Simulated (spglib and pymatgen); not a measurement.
## CdGa$_{2}$(SeS)$_{2}$: one structure

Input:

```
CELL_PARAMETERS angstrom
      4.03120    -5.31764     0.00000
      4.03120     5.31764     0.00000
     -3.95667     0.00000     4.15124
ATOMIC_POSITIONS crystal
  Cd 0.99632 0.00368 0.00000
  Ga 0.25424 0.74576 0.50000
  Ga 0.49529 0.50471 0.00000
  Se 0.41331 0.13923 0.53426
  Se 0.86077 0.58669 0.46574
  S  0.14441 0.41433 0.01985
  S  0.58567 0.85559 0.98015
```

Q: Determine the space group and list the independent atoms.

A: Monoclinic, point group 2, Pearson symbol mS14; the primitive cell holds 7 atoms. Sites, in one of the equivalent choices of origin:

Space group C2 (No. 5); a = 8.062 Å, b = 10.635 Å, c = 5.735 Å, α = γ = 90.00°, β = 133.63°

| atom | site | symmetry | x | y | z |
|---|---|---|---|---|---|
| Cd | 2a | 2 | 0.0000 | 0.0037 | 0.0000 |
| Ga | 2b | 2 | 0.5000 | 0.2458 | 0.5000 |
| Ga | 2a | 2 | 0.0000 | 0.5047 | 0.0000 |
| Se | 4c | 1 | 0.2237 | 0.3630 | 0.4657 |
| S | 4c | 1 | 0.2794 | 0.1350 | 0.0199 |

Structure: Materials Project mp-1226810, relaxed with DFT. Analysis: spglib and pymatgen, 0.01 Å.
